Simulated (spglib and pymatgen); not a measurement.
# CsNaTiO$_{3}$: a form to analyse

This cell was written in a non-standard basis with a shifted origin.

```cif
data_Cs2Na2O6Ti2
_chemical_formula_sum 'Cs2 Na2 O6 Ti2'
_space_group_name_H-M_alt 'P 1'
_space_group_IT_number 1
_cell_length_a 6.07521
_cell_length_b 5.67114
_cell_length_c 8.59342
_cell_angle_alpha 48.705
_cell_angle_beta 110.700
_cell_angle_gamma 90.000
loop_
_space_group_symop_operation_xyz
  'x, y, z'
loop_
_atom_site_label
_atom_site_type_symbol
_atom_site_fract_x
_atom_site_fract_y
_atom_site_fract_z
_atom_site_occupancy
Cs1 Cs 0.98114 0.16395 0.83982 1
Cs2 Cs 0.44582 0.73459 0.76918 1
Na1 Na 0.28730 0.55163 0.45214 1
Na2 Na 0.13966 0.34691 0.15686 1
O1 O 0.92420 0.94927 0.30450 1
O2 O 0.91771 0.79081 0.71296 1
O3 O 0.50925 0.10773 0.89604 1
O4 O 0.50276 0.94927 0.30450 1
O5 O 0.50276 0.44927 0.30450 1
O6 O 0.92420 0.44927 0.30450 1
Ti1 Ti 0.66461 0.79701 0.20676 1
Ti2 Ti 0.76235 0.10153 0.40224 1
```

Task: What is the symmetry of this crystal? Give space group, standard cell and sites.

Result: Orthorhombic, point group mmm, Pearson symbol oS24; the primitive cell holds 12 atoms. Sites, in one of the equivalent choices of origin:

Space group Cmcm (No. 63); a = 6.0752 Å, b = 11.3944 Å, c = 5.6711 Å, α = β = γ = 90.00°

| atom | site | symmetry | x | y | z |
|---|---|---|---|---|---|
| Cs | 4c | m2m | 0.0000 | 0.2677 | 0.2500 |
| Na | 4c | m2m | 0.0000 | 0.5738 | 0.2500 |
| Ti | 4c | m2m | 0.0000 | 0.0489 | 0.7500 |
| O | 4c | m2m | 0.0000 | 0.2042 | 0.7500 |
| O | 8e | 2.. | 0.2107 | 0.0000 | 0.0000 |

Structure: Materials Project mp-560791, relaxed with DFT. By spglib and pymatgen, symprec 0.01 Å.
